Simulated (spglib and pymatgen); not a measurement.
**Sm3Ru in Pnma**

```cif
data_Ru4Sm12
_chemical_formula_sum 'Sm12 Ru4'
_space_group_name_H-M_alt 'Pnma'
_space_group_IT_number 62
_space_group_name_Hall '-P 2ac 2n'
_cell_length_a 7.34157
_cell_length_b 9.50506
_cell_length_c 6.45971
_cell_angle_alpha 90.000
_cell_angle_beta 90.000
_cell_angle_gamma 90.000
loop_
_space_group_symop_operation_xyz
  'x, y, z'
  '-x, -y, -z'
  '-x+1/2, -y, z+1/2'
  'x+1/2, y, -z+1/2'
  'x+1/2, -y+1/2, -z+1/2'
  '-x+1/2, y+1/2, z+1/2'
  '-x, y+1/2, -z'
  'x, -y+1/2, z'
loop_
_atom_site_label
_atom_site_type_symbol
_atom_site_symmetry_multiplicity
_atom_site_Wyckoff_symbol
_atom_site_fract_x
_atom_site_fract_y
_atom_site_fract_z
_atom_site_occupancy
Sm1 Sm 8 d 0.17516 0.56738 0.17296 1
Sm2 Sm 4 c 0.45478 0.25000 0.13906 1
Ru1 Ru 4 c 0.11218 0.25000 0.96001 1
```

Problem. How many optical modes are there at Γ, of which symmetry, and which show in IR and Raman spectra?

Solution. Point group mmm, 16 atoms in the primitive cell, 48 modes. Γ = 7Ag + 5B1g + 7B2g + 5B3g + 5Au + 7B1u + 5B2u + 7B3u. Acoustic: B1u + B2u + B3u. IR active: 6B1u + 4B2u + 6B3u. Raman active: 7Ag + 5B1g + 7B2g + 5B3g. Silent: 5Au. (Labels as in phonopy's character tables, standard setting.)

The structure is the DFT-relaxed one (GGA, GGA+U or r2SCAN) of Materials Project entry mp-1188125. Worked out with spglib and pymatgen to 0.01 Å.
